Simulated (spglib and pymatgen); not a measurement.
**Dy₆Mn(SiS₇)₂: a form to analyse**

```
CELL_PARAMETERS angstrom
      9.92247     0.00000     0.00000
     -4.96123     8.59311     0.00000
      0.00000     0.00000     5.61517
ATOMIC_POSITIONS crystal
  Dy 0.97733 0.43317 0.75050
  Dy 0.56683 0.54417 0.75050
  Dy 0.45583 0.02267 0.75050
  Dy 0.68913 0.89987 0.25000
  Dy 0.10013 0.78927 0.25000
  Dy 0.21073 0.31087 0.25000
  Mn 0.33333 0.66667 0.51190
  Si 0.66667 0.33333 0.16510
  Si 0.00000 0.00000 0.66290
  S  0.66667 0.33333 0.54060
  S  0.00000 0.00000 0.03870
  S  0.08463 0.50447 0.27250
  S  0.49553 0.58017 0.27250
  S  0.41983 0.91537 0.27250
  S  0.58203 0.83077 0.75610
  S  0.16923 0.75127 0.75610
  S  0.24873 0.41797 0.75610
  S  0.81423 0.55897 0.01390
  S  0.44103 0.25527 0.01390
  S  0.74473 0.18577 0.01390
  S  0.85293 0.77427 0.51190
  S  0.22573 0.07867 0.51190
  S  0.92133 0.14707 0.51190
```

Question: Compute the reciprocal basis b1, b2, b3 (a_i·b_j = 2π δ_ij).

Answer: rows in 1/Å:
```
0.6332  0.3656  0.0000
0.0000  0.7312  0.0000
0.0000  0.0000  1.1190
```

Zone volume 0.5181 Å⁻³.

Question: How many irreducible k-points remain of a Γ-centred 4×4×4 mesh, with time reversal?

Answer: 14 of 64.

Structure: Materials Project mp-1225409, relaxed with DFT. Analysis: spglib and pymatgen, 0.01 Å.
